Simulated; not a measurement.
Output of an unnamed-code run (abridged):

```
WARN dft: RAYON_NUM_THREADS=1 ignored (pool sized by the plan → 1); use --threads N
Pseudopotentials: kind: paw
Pseudopotential: Y, paw, valence charge 11
Pseudopotential: Mg, paw, valence charge 10
Pseudopotential: Ti, paw, valence charge 12
Crystal: 8 atoms, lattice volume = 189.213 Å³
Basis set: ecut = 420 eV, 3677 PW (Γ), exchange–correlation on 72×90×90 points (8 copies of the dense FFT grid, shifted against one another)
Bands: 51, of which v1, the nominal top of the filled ones, is band 42 counted from 1 (41 counted from 0)
Symmetry: 1 space group operations
Space group: P1 (ITA 1), of the structure as read, at distance tolerance 5.7e-5 Å
Magnetic group: BNS 1.1 (UNI 1), of the structure as read, at distance tolerance 5.7e-5 Å
k-points: 19 of 36 (time reversal used)
PAW frozen core: Y, regenerated for the run's functional, and the local potential with it
PAW frozen core: Mg, regenerated for the run's functional, and the local potential with it
PAW frozen core: Ti, regenerated for the run's functional, and the local potential with it
Initial density: superposition of atomic densities (chi_scale 0.1, normalization cell)
Starting moments: Σ|m| = 1 μB on 1 of 8 sites
Initial wavefunctions: pseudopotential atomic-orbital guess
Eigensolver: davidson
Functional: x = pbesol(κ = 0.804, μ = 0.12345679012345678), c = pbesol(β = 0.046)
SCF iter   1: F=—  HF=-17741.272226 eV  |F-HF|=—  |Δ(HF+E_count)|=         —  Δρ=1.52e-2 (↑1.52e-2 ↓1.22e-2)  dr2=5.35e0  dr2_m=6.80e-2  M=0.862 μB ∫|m|=0.929 μB  β_m=0.30  ethr=3.10e-3  ⟨swp⟩=6.6  Hψ=7809  notcnv=0
Mixer restart at iter 1: flushing history
all-band conjugate gradients solve this SCF's bands
preconditioner: auto → Kerker (q_TF=auto, 2.378 Å⁻¹)
spin=Collinear: Kerker preconditioning applied to the charge; magnetization (m = ρ↑ − ρ↓) channel mixes plain (no charge-response kernel on spin).
SCF iter   2: F=—  HF=-17740.840595 eV  |F-HF|=—  |Δ(HF+E_count)|=   4.32e-1  Δρ=1.04e-2 (↑1.04e-2 ↓8.56e-3)  dr2=3.08e0  dr2_m=1.29e-2  M=1.131 μB ∫|m|=1.217 μB  β_m=0.64  ethr=3.10e-3  ⟨swp⟩=1.6  Hψ=2325  notcnv=0
SCF iter   3: F=—  HF=-17740.401298 eV  |F-HF|=—  |Δ(HF+E_count)|=   4.39e-1  Δρ=4.51e-3 (↑4.51e-3 ↓4.29e-3)  dr2=3.47e-1  dr2_m=9.87e-3  M=1.678 μB ∫|m|=1.806 μB  β_m=0.74  ethr=3.10e-3  ⟨swp⟩=2.9  Hψ=2782  notcnv=0
SCF iter   4: F=—  HF=-17740.306750 eV  |F-HF|=—  |Δ(HF+E_count)|=   9.45e-2  Δρ=1.76e-3 (↑9.27e-4 ↓1.76e-3)  dr2=1.74e-2  dr2_m=1.32e-3  M=1.924 μB ∫|m|=2.071 μB  β_m=0.84  ethr=4.18e-4  ⟨swp⟩=2.9  Hψ=3103  notcnv=0
SCF iter   5: F=—  HF=-17740.332152 eV  |F-HF|=—  |Δ(HF+E_count)|=   2.54e-2  Δρ=8.90e-4 (↑8.90e-4 ↓6.35e-4)  dr2=1.31e-2  dr2_m=9.42e-5  M=1.927 μB ∫|m|=2.071 μB  β_m=0.92  ethr=2.10e-5  ⟨swp⟩=2.0  Hψ=2817  notcnv=0
SCF iter   6: F=—  HF=-17740.330013 eV  |F-HF|=—  |Δ(HF+E_count)|=   2.14e-3  Δρ=1.72e-3 (↑1.72e-3 ↓2.32e-4)  dr2=1.14e-2  dr2_m=1.20e-3  M=1.967 μB ∫|m|=2.114 μB  β_m=0.81  ethr=1.57e-5  ⟨swp⟩=2.0  Hψ=3106  notcnv=0
SCF iter   7: F=—  HF=-17740.331841 eV  |F-HF|=—  |Δ(HF+E_count)|=   1.83e-3  Δρ=1.08e-3 (↑1.08e-3 ↓1.65e-4)  dr2=5.36e-3  dr2_m=4.31e-4  M=1.973 μB ∫|m|=2.121 μB  β_m=0.91  ethr=1.37e-5  ⟨swp⟩=2.0  Hψ=2122  notcnv=0
SCF iter   8: F=—  HF=-17740.332139 eV  |F-HF|=—  |Δ(HF+E_count)|=   2.98e-4  Δρ=2.43e-4 (↑2.43e-4 ↓6.83e-5)  dr2=1.71e-4  dr2_m=3.66e-5  M=1.973 μB ∫|m|=2.121 μB  β_m=0.88  ethr=6.46e-6  ⟨swp⟩=2.0  Hψ=2212  notcnv=0
SCF iter   9: F=—  HF=-17740.332141 eV  |F-HF|=—  |Δ(HF+E_count)|=   1.78e-6  Δρ=3.55e-5 (↑3.55e-5 ↓3.06e-5)  dr2=2.80e-6  dr2_m=1.66e-6  M=1.976 μB ∫|m|=2.124 μB  β_m=0.94  ethr=2.07e-7  ⟨swp⟩=2.0  Hψ=2646  notcnv=0
SCF iter  10: F=—  HF=-17740.332143 eV  |F-HF|=—  |Δ(HF+E_count)|=   2.57e-6  Δρ=2.90e-5 (↑2.90e-5 ↓8.68e-6)  dr2=2.09e-6  dr2_m=4.99e-7  M=1.980 μB ∫|m|=2.128 μB  β_m=0.97  ethr=3.37e-9  ⟨swp⟩=2.0  Hψ=2619  notcnv=0
SCF iter  11: F=—  HF=-17740.332143 eV  |F-HF|=—  |Δ(HF+E_count)|=   2.20e-7  Δρ=4.56e-6 (↑4.41e-6 ↓4.56e-6)  dr2=2.57e-7  dr2_m=8.84e-9  M=1.981 μB ∫|m|=2.129 μB  β_m=0.99  ethr=2.51e-9  ⟨swp⟩=2.0  Hψ=3409  notcnv=0
SCF iter  12: F=—  HF=-17740.332143 eV  |F-HF|=—  |Δ(HF+E_count)|=   7.29e-8  Δρ=1.99e-6 (↑1.99e-6 ↓7.65e-7)  dr2=2.65e-8  dr2_m=1.03e-9  M=1.982 μB ∫|m|=2.129 μB  β_m=0.99  ethr=3.09e-10  ⟨swp⟩=2.0  Hψ=2489  notcnv=0
SCF iter  13: F=-17740.332143 eV  HF=-17740.332143 eV  |F-HF|=2.16e-8  |Δ(HF+E_count)|=   1.67e-9  Δρ=1.84e-6 (↑1.84e-6 ↓4.45e-7)  dr2=2.35e-8  dr2_m=1.08e-9  M=1.982 μB ∫|m|=2.129 μB  ethr=3.19e-11  ⟨swp⟩=2.3  Hψ=4985  notcnv=0
SCF 1 converged in 13 iterations: F = -17740.332143 eV  dr2 = 2.35e-8
SCF converged after 13 iterations
Magnetization: 1.9817 μB (42.4908 up, 40.5092 down)
Absolute magnetization: 2.1292 μB (∫|ρ↑−ρ↓|, with the PAW one-centre terms)
Spin contamination: 0.1369 ħ² per cell (⟨S²⟩ above its minimum at these occupations)
Per-site moments (μB) at R_I (Å): [(0.1316177553311681, 1.244653696533642), (0.013429347575264445, 1.2655557965300355), (0.012365612415101557, 1.2655557965300355), (0.0024677335386048137, 1.2679422959460784), (0.008122283708075493, [...]
Free energy (F): -17740.332143 eV
Harris-Foulkes:  -17740.332143 eV  (|F-HF|=2.16e-8)
Internal energy: -17740.097762 eV  (E = F + TS)
E sigma→0 (E₀):  -17740.214953 eV
Entropy (-TS):   -0.234381 eV (-29.298 meV/atom)
Fermi energy:    6.701699 eV
--- Per-component energies (eV) ---
  E_band       = -2440.007949
  E_kinetic    = 1011.130361
  E_local      = -11949.378631  (includes V_loc(G=0)·N_el)
  E_nonlocal   = 1268.031074
  E_hartree    = 4123.389524
  E_xc         = -444.927038
  E_vxc        = -547.392845  (∫ρ·V_xc dr)
  E_paw        = -5521.510849  (= ΣΔE_a)
  E_vpaw       = -469.171256  (= ΣTr[D̂ρ^β])
  E_aug_tail   = -0.000951  (compensation charges beyond the density's cutoff)
  E_ewald      = -6227.472585
  E_core_change = 0.641332  (= ΣΔE_core)
  E_smearing   = -0.234381  (= −TS)
  E_closure    = -0.000000  (closes the sum)
  Σ components = -17740.332143   (vs F -17740.332143, Δ=0.00e0)
--- Forces (eV/Å), atoms counted from 1 ---
  atom   1  Y     -0.87705075     0.03621939     0.01538893
  atom   2  Mg    -0.10345993    -0.18065679    -0.17495502
  atom   3  Mg     0.19446733     0.02180790     0.20509134
  atom   4  Mg    -0.18141514    -0.09627953    -0.15524055
  atom   5  Mg     0.70301762     0.19269831    -0.05719146
  atom   6  Mg     0.23552103     0.11198731    -0.00268662
  atom   7  Mg    -0.08853780    -0.05056409     0.05635288
  atom   8  Ti     0.11746495    -0.03521071     0.11320896
  max |Σ_I F_I| component: 3.15e-5 eV/Å
--- Stress (GPa, compression-positive) ---
       -0.795192       0.225661       0.354894
        0.225661      -1.210520       0.324895
        0.354894       0.324895      -0.986004
  P = ⅓ Tr σ = -0.9972 GPa (-9.972 kbar)
  The stress holds the Pulay correction. Without it, at fixed plane waves, as pw.x and ABINIT print it: P = -1.0037 GPa
--- Band table (eV; the first three rows and the last of 38) ---
  k-point 0 ↑: bands = ["-68.9488", "-68.7837", "-68.5596", "-68.5579", "-68.4797", "-68.4557", "-50.4630", "-35.9068", "-35.9002", "-35.8631", "-35.7385", "-35.7326", "-35.7100", "-35.6541", "-35.5244", "-35.5155", "-35.5073", "-35.5054", [...]
  k-point 1 ↑: bands = ["-68.9488", "-68.7837", "-68.5595", "-68.5580", "-68.4797", "-68.4557", "-50.4630", "-35.9067", "-35.9002", "-35.8631", "-35.7384", "-35.7326", "-35.7127", "-35.6519", "-35.5222", "-35.5174", "-35.5075", "-35.5054", [...]
  k-point 2 ↑: bands = ["-68.9488", "-68.7837", "-68.5595", "-68.5580", "-68.4797", "-68.4557", "-50.4630", "-35.9067", "-35.9002", "-35.8631", "-35.7384", "-35.7326", "-35.7127", "-35.6519", "-35.5223", "-35.5173", "-35.5075", "-35.5054", [...]
  k-point 18 ↓: bands = ["-68.9476", "-68.7830", "-68.5589", "-68.5576", "-68.4791", "-68.4551", "-49.3981", "-35.9074", "-35.9010", "-35.8573", "-35.7381", "-35.7329", "-35.7093", "-35.5850", "-35.5237", "-35.5183", "-35.5079", "-35.5018", [...]
```

The structure:

```xyz
8
Lattice="5.1265 0.0000 0.0000 0.0000 3.2634 5.6550 0.0000 -3.2634 5.6550" Properties=species:S:1:pos:R:3 pbc="T T T"
Y      0.1181     0.0064     9.3400
Mg     0.0051    -1.5006     6.6399
Mg    -0.0651     1.5647     6.5314
Mg     0.0486     0.0140     3.8517
Mg     2.4513    -1.6940     4.7885
Mg     2.5512     1.5778     4.7120
Mg     2.5876     0.0084     1.8650
Ti     2.5562     0.0233     7.5112
```
Moments meant for the start (each program seeds them in its own way; μB, in the order of the atoms Y Mg Mg Mg Mg Mg Mg Ti): 0.0 0.0 0.0 0.0 0.0 0.0 0.0 1.0.

Question: Reconstruct the input of this run.

Answer: Other spellings and defaults could give the same log, and not every line can be read from it. The input that was run (DFT, PBEsol, plane waves, PAW files made with PBE):

Input for the unnamed code:
```yaml
# YMg6Ti
crystal:
  lattice:
    - [5.126490, 0.000000, 0.000000]
    - [0.000000, 3.263405, 5.654975]
    - [0.000000, -3.263405, 5.654975]
  atoms:
    - { symbol: Y, position_ang: [0.118114, 0.006370, 9.340006] }
    - { symbol: Mg, position_ang: [0.005085, -1.500621, 6.639919] }
    - { symbol: Mg, position_ang: [-0.065101, 1.564669, 6.531377] }
    - { symbol: Mg, position_ang: [0.048645, 0.014039, 3.851739] }
    - { symbol: Mg, position_ang: [2.451298, -1.694027, 4.788486] }
    - { symbol: Mg, position_ang: [2.551187, 1.577837, 4.712008] }
    - { symbol: Mg, position_ang: [2.587560, 0.008390, 1.865039] }
    - { symbol: Ti, position_ang: [2.556196, 0.023346, 7.511232], spin: 1.0 }
basis:
  ecutwfc: 420.0 eV
kpoints:
  mp_grid: { grid: [4, 3, 3] }
hamiltonian:
  xc: pbesol
  pseudopotentials: { paw: { folder: ./paw }, kind: paw }
magnetization:
  spin_polarized: true
scf:
  occupations: { method: fermi_dirac, width: 0.1 eV }
output:
  forces: true
  eigenvalues: true
  stress: true
```

The starting cell comes from a database of computed structures (which also holds hypothetical and non-ambient phases and stackings), without a prior relaxation at this level. Its atoms were displaced at random from the sites of space group no. 38. With one magnetic atom in the cell only a parallel order is possible. The unnamed code's pressure includes its estimate of the finite-basis (Pulay) stress.

The unnamed code is a program for electronic structure.
